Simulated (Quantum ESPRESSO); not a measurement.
## Worked example: self-consistent single point of RbPdBr3 (Pm, 5 atoms in the cell) in Quantum ESPRESSO

Level of theory: PBEsol, PseudoDojo standard norm-conserving (PBESOL) pseudopotentials (plane waves; Quantum ESPRESSO).

Input as run:

```fortran
&control
 calculation = 'scf',
 outdir = './out',
 pseudo_dir = './',
 verbosity = 'high',
 tprnfor = .true.,
 tstress = .true.,
/
&system
 ibrav = 0,
 nat = 5,
 ntyp = 3,
 ecutwfc = 85,
 occupations = 'smearing',
 smearing = 'fd',
 degauss = 0.0099958,
/
&electrons
 conv_thr = 1.0d-10,
/
ATOMIC_SPECIES
Rb    85.4678  Rb.upf
Pd   106.4200  Pd.upf
Br    79.9040  Br.upf
ATOMIC_POSITIONS bohr
Rb    9.931637198    0.000000000    0.010200881
Pd    4.843010896    5.004183751    4.959328151
Br    4.866797813    0.000000000    4.960628263
Br    9.844526405    5.004183751    5.010932606
Br    4.877837287    5.004183751    9.961059963
K_POINTS automatic
4 4 4  1 1 1
CELL_PARAMETERS bohr
   9.994912651     0.000000000     0.000000000
   0.000000000    10.008367501     0.000000000
  -0.007505992     0.000000000    10.000863399
```

Output, abridged:

```
     Message from routine setup:
     using ibrav=0 with symmetry is DISCOURAGED, use correct ibrav instead
     G-vector sticks info
     --------------------
     sticks:   dense  smooth     PW     G-vecs:    dense   smooth      PW
     Sum        2709    2709    749               105991   105991   15171

     bravais-lattice index     =            0
     lattice parameter (alat)  =       9.9949  a.u.
     unit-cell volume          =    1000.4140 (a.u.)^3
     number of atoms/cell      =            5
     number of atomic types    =            3
     number of electrons       =        48.00
     number of Kohn-Sham states=           29
     kinetic-energy cutoff     =      85.0000  Ry
     charge density cutoff     =     340.0000  Ry
     scf convergence threshold =      1.0E-10
     mixing beta               =       0.7000
     number of iterations used =            8  plain     mixing
     Exchange-correlation= PBESOL
                           (   1   4  10   8   0   0   0)

     crystal axes: (cart. coord. in units of alat)
               a(1) = (   1.000000   0.000000   0.000000 )
               a(2) = (   0.000000   1.001346   0.000000 )
               a(3) = (  -0.000751   0.000000   1.000595 )

     reciprocal axes: (cart. coord. in units 2 pi/alat)
               b(1) = (  1.000000 -0.000000  0.000751 )
               b(2) = (  0.000000  0.998656 -0.000000 )
               b(3) = (  0.000000  0.000000  0.999405 )

     ./Rb.upf
     Pseudo is Norm-conserving + core correction, Zval =  9.0
     Using radial grid of 2280 points,  6 beta functions with:

     ./Pd.upf
     Pseudo is Norm-conserving + core correction, Zval = 18.0
     Using radial grid of 1238 points,  6 beta functions with:

     ./Br.upf
     Pseudo is Norm-conserving + core correction, Zval =  7.0
     Using radial grid of 1098 points,  6 beta functions with:

     atomic species   valence    mass     pseudopotential
     Rb                9.00    85.46780     Rb( 1.00)
     Pd               18.00   106.42000     Pd( 1.00)
     Br                7.00    79.90400     Br( 1.00)

      2 Sym. Ops. (no inversion) found

   Cartesian axes

     site n.     atom                  positions (alat units)
         1        Rb     tau(   1) = (   0.9936692   0.0000000   0.0010206  )
         2        Pd     tau(   2) = (   0.4845476   0.5006731   0.4961852  )
         3        Br     tau(   3) = (   0.4869275   0.0000000   0.4963153  )
         4        Br     tau(   4) = (   0.9849537   0.5006731   0.5013483  )
         5        Br     tau(   5) = (   0.4880320   0.5006731   0.9966130  )

   Crystallographic axes

     site n.     atom                  positions (cryst. coord.)
         1        Rb     tau(   1) = (  0.9936700  0.0000000  0.0010200  )
         2        Pd     tau(   2) = (  0.4849200  0.5000000  0.4958900  )
         3        Br     tau(   3) = (  0.4873000  0.0000000  0.4960200  )
         4        Br     tau(   4) = (  0.9853300  0.5000000  0.5010500  )
         5        Br     tau(   5) = (  0.4887800  0.5000000  0.9960200  )

     number of k points=    16  Fermi-Dirac smearing, width (Ry)=  0.0100
                       cart. coord. in units 2pi/alat
        k(    1) = (   0.1250000   0.1248320   0.1250194), wk =   0.1250000
        k(    2) = (   0.1250000   0.1248320   0.3748707), wk =   0.1250000
        k(    3) = (   0.1250000   0.1248320  -0.3746830), wk =   0.1250000
   [... 13 lines left out ...]

     Dense  grid:   105991 G-vectors     FFT dimensions: (  60,  60,  60)

     Initial potential from superposition of free atoms

     starting charge      47.9758, renormalised to      48.0000

     Self-consistent Calculation

     iteration #  1     ecut=    85.00 Ry     beta= 0.70
     Davidson diagonalization with overlap

---- Real-time Memory Report at c_bands before calling an iterative solver
           203 MiB given to the printing process from OS
           170 MiB allocation reported by mallinfo(arena+hblkhd)
------------------
     ethr =  1.00E-02,  avg # of iterations =  4.9

     total energy              =    -417.74298257 Ry
     estimated scf accuracy    <       1.12347526 Ry

     iteration #  2     ecut=    85.00 Ry     beta= 0.70
     Davidson diagonalization with overlap

---- Real-time Memory Report at c_bands before calling an iterative solver
           232 MiB given to the printing process from OS
           205 MiB allocation reported by mallinfo(arena+hblkhd)
------------------
     ethr =  2.34E-03,  avg # of iterations =  3.0

     total energy              =    -417.90249195 Ry
     estimated scf accuracy    <       3.75839852 Ry

     iteration #  3     ecut=    85.00 Ry     beta= 0.70
     Davidson diagonalization with overlap

---- Real-time Memory Report at c_bands before calling an iterative solver
           235 MiB given to the printing process from OS
           209 MiB allocation reported by mallinfo(arena+hblkhd)
------------------
     ethr =  2.34E-03,  avg # of iterations =  2.0

     total energy              =    -418.43424042 Ry
     estimated scf accuracy    <       0.01215050 Ry

   [... 7 blocks of this kind left out ...]

     iteration # 11     ecut=    85.00 Ry     beta= 0.70
     Davidson diagonalization with overlap

---- Real-time Memory Report at c_bands before calling an iterative solver
           257 MiB given to the printing process from OS
           231 MiB allocation reported by mallinfo(arena+hblkhd)
------------------
     ethr =  3.24E-12,  avg # of iterations =  2.4

     total energy              =    -418.43777597 Ry
     estimated scf accuracy    <          2.2E-10 Ry

     iteration # 12     ecut=    85.00 Ry     beta= 0.70
     Davidson diagonalization with overlap

---- Real-time Memory Report at c_bands before calling an iterative solver
           257 MiB given to the printing process from OS
           231 MiB allocation reported by mallinfo(arena+hblkhd)
------------------
     ethr =  4.57E-13,  avg # of iterations =  2.9

     End of self-consistent calculation

          k = 0.1250 0.1248 0.1250 ( 13236 PWs)   bands (ev):

   -79.0978 -44.8694 -44.8683 -44.8669 -20.8586  -9.8610  -9.2888  -9.2854
    -4.9654  -4.9650  -4.9492   0.8111   0.9689   0.9726   2.2488   2.2605
     2.3449   2.8812   2.8874   3.2605   3.3574   3.3950   3.4007   4.0509
     4.0612   8.1037   9.1631  10.3604  10.3639

     occupation numbers
     1.0000   1.0000   1.0000   1.0000   1.0000   1.0000   1.0000   1.0000
     1.0000   1.0000   1.0000   1.0000   1.0000   1.0000   1.0000   1.0000
     1.0000   1.0000   1.0000   0.9999   0.9998   0.9998   0.9998   0.9748
     0.9729   0.0000   0.0000   0.0000   0.0000

          k = 0.1250 0.1248 0.3749 ( 13247 PWs)   bands (ev):

   -79.0978 -44.8694 -44.8683 -44.8669 -20.8579  -9.7284  -9.3727  -9.2808
    -4.9632  -4.9550  -4.9386   0.1030   0.9927   1.0707   1.6274   1.7477
     2.2928   2.7204   2.9281   3.1597   3.3617   3.7911   3.8643   4.0198
     4.8016   9.8439  10.2921  10.9986  11.3616

     occupation numbers
     1.0000   1.0000   1.0000   1.0000   1.0000   1.0000   1.0000   1.0000
     1.0000   1.0000   1.0000   1.0000   1.0000   1.0000   1.0000   1.0000
     1.0000   1.0000   1.0000   1.0000   0.9998   0.9962   0.9935   0.9799
     0.1343   0.0000   0.0000   0.0000   0.0000

   [... 14 blocks of this kind left out ...]

     the Fermi energy is     4.5482 ev

!    total energy              =    -418.43777597 Ry
     estimated scf accuracy    <          2.7E-11 Ry
     smearing contrib. (-TS)   =      -0.00774025 Ry
     internal energy E=F+TS    =    -418.43003572 Ry

     The total energy is F=E-TS. E is the sum of the following terms:
     one-electron contribution =    -238.40234522 Ry
     hartree contribution      =     134.71108317 Ry
     xc contribution           =     -85.77482721 Ry
     ewald contribution        =    -228.96394646 Ry

     convergence has been achieved in  12 iterations

     Forces acting on atoms (cartesian axes, Ry/au):

     atom    1 type  1   force =    -0.00054806    0.00000000   -0.00026011
     atom    2 type  2   force =     0.00082192    0.00000000    0.00050845
     atom    3 type  3   force =    -0.00008185    0.00000000    0.00012193
     atom    4 type  3   force =     0.00012374    0.00000000   -0.00066713
     atom    5 type  3   force =    -0.00031575    0.00000000    0.00029686

     Total force =     0.001404     Total SCF correction =     0.000006

          total   stress  (Ry/bohr**3)                   (kbar)     P=      -26.41
  -0.00017764   0.00000000   0.00000062          -26.13        0.00        0.09
   0.00000000  -0.00018157   0.00000000            0.00      -26.71        0.00
   0.00000062   0.00000000  -0.00017932            0.09        0.00      -26.38

   JOB DONE.
```

The run converged in 12 iterations.

The starting cell comes from a database of computed structures (which also holds hypothetical and non-ambient phases and stackings), without a prior relaxation at this level. Spin polarisation is off.

Cost on one core of a shared machine: roughly 2 min.
